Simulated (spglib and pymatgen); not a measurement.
## YbFeGe: one structure

The cell below is in an arbitrary setting: basis, origin, orientation and order of atoms are not standard.

```cif
data_Fe2Ge2Yb2
_chemical_formula_sum 'Fe2 Ge2 Yb2'
_space_group_name_H-M_alt 'P 1'
_space_group_IT_number 1
_cell_length_a 6.07070
_cell_length_b 16.06912
_cell_length_c 10.67736
_cell_angle_alpha 159.383
_cell_angle_beta 80.747
_cell_angle_gamma 79.763
loop_
_space_group_symop_operation_xyz
  'x, y, z'
loop_
_atom_site_label
_atom_site_type_symbol
_atom_site_fract_x
_atom_site_fract_y
_atom_site_fract_z
_atom_site_occupancy
Fe1 Fe 0.88392 0.93503 0.55746 1
Fe2 Fe 0.88392 0.78443 0.96416 1
Ge1 Ge 0.88392 0.17246 0.41623 1
Ge2 Ge 0.88392 0.54700 0.10539 1
Yb1 Yb 0.88392 0.56780 0.41366 1
Yb2 Yb 0.88392 0.15166 0.10796 1
```

Reduce this cell to its standard setting and name the space group.

Monoclinic, point group 2/m, Pearson symbol mS12; the primitive cell holds 6 atoms. Sites, in one of the equivalent choices of origin:

Space group C2/m (No. 12); a = 10.677 Å, b = 3.941 Å, c = 7.145 Å, α = 90.00°, β = 127.63°, γ = 90.00°

```tsv
atom	site	symmetry	x	y	z
Yb	4i	m	0.4448	0.0000	0.2081
Fe	4i	m	0.2214	0.0000	0.5753
Ge	4i	m	0.1573	0.0000	0.1873
```

Coordinates from mp-628705 of the Materials Project (computed, not measured). By spglib and pymatgen, symprec 0.01 Å.
